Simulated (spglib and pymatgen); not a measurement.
Simulated powder pattern, Cu Kα, λ = 1.54184 Å (kinematic, ideal powder, no thermal factors, no anomalous dispersion; the 14 strongest lines at most, above 1 %, up to 2θ = 90°):

```tsv
2θ (°)	I/Imax (%)
14.29	9.6
18.48	12
23.43	32
26.25	100
30.00	7.9
31.17	58
41.19	17
42.95	32
43.81	14
46.31	9.9
52.54	16
54.74	11
55.46	16
76.28	8.8
```

Task: To which candidate does the pattern belong?
A) Cs3SbSe3, P2₁3 (No. 198), a = b = c = 10.7378 Å, α = β = γ = 90.00°
B) CsSb2F7, C2/c (No. 15), a = 19.3019 Å, b = 6.7814 Å, c = 5.4538 Å, α = γ = 90.00°, β = 90.31°
C) Zr5Sb3Se, P6₃/mcm (No. 193), a = b = 8.5516 Å, c = 6.1312 Å, α = β = 90.00°, γ = 120.00°
D) Cs2Bi4Se7, P2₁/m (No. 11), a = 13.4135 Å, b = 4.2440 Å, c = 15.5595 Å, α = γ = 90.00°, β = 94.71°

Result: A, Cs3SbSe3, P2₁3 (No. 198), a = b = c = 10.7378 Å, α = β = γ = 90.00°

Other candidates: Cs2Bi4Se7, DFT-relaxed, Materials Project mp-1229208; Zr5Sb3Se, DFT-relaxed, Materials Project mp-1106288; CsSb2F7, DFT-relaxed, Materials Project mp-556583.

Coordinates from mp-1192816 of the Materials Project (computed, not measured). By spglib and pymatgen, symprec 0.01 Å.
